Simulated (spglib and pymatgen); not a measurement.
Space group Cmcm (No. 63); a = 4.516 Å, b = 17.375 Å, c = 11.819 Å, α = β = γ = 90.00°

```csv
atom,site,symmetry,x,y,z
Cs,4c,m2m,0.0000,0.2487,0.2500
Tm,4a,2/m..,0.0000,0.0000,0.0000
Cd,4c,m2m,0.0000,0.5380,0.2500
Te,8f,m..,0.0000,0.6189,0.0439
Te,4c,m2m,0.0000,0.0646,0.7500
```

Task: Generate every atomic position in the conventional cell.

Result: 24 atoms, in fractional coordinates:

| atom | x | y | z |
|---|---|---|---|
| Cs | 0.0000 | 0.2487 | 0.2500 |
| Cs | 0.0000 | 0.7513 | 0.7500 |
| Cs | 0.5000 | 0.2513 | 0.7500 |
| Cs | 0.5000 | 0.7487 | 0.2500 |
| Tm | 0.0000 | 0.0000 | 0.0000 |
| Tm | 0.0000 | 0.0000 | 0.5000 |
| Tm | 0.5000 | 0.5000 | 0.0000 |
| Tm | 0.5000 | 0.5000 | 0.5000 |
| Cd | 0.0000 | 0.4620 | 0.7500 |
| Cd | 0.0000 | 0.5380 | 0.2500 |
| Cd | 0.5000 | 0.0380 | 0.2500 |
| Cd | 0.5000 | 0.9620 | 0.7500 |
| Te | 0.0000 | 0.3811 | 0.5439 |
| Te | 0.0000 | 0.3811 | 0.9561 |
| Te | 0.0000 | 0.6189 | 0.0439 |
| Te | 0.0000 | 0.6189 | 0.4561 |
| Te | 0.5000 | 0.1189 | 0.0439 |
| Te | 0.5000 | 0.1189 | 0.4561 |
| Te | 0.5000 | 0.8811 | 0.5439 |
| Te | 0.5000 | 0.8811 | 0.9561 |
| Te | 0.0000 | 0.0646 | 0.7500 |
| Te | 0.0000 | 0.9354 | 0.2500 |
| Te | 0.5000 | 0.4354 | 0.2500 |
| Te | 0.5000 | 0.5646 | 0.7500 |

Structure: Materials Project mp-12496, relaxed with DFT. By spglib and pymatgen, symprec 0.01 Å.
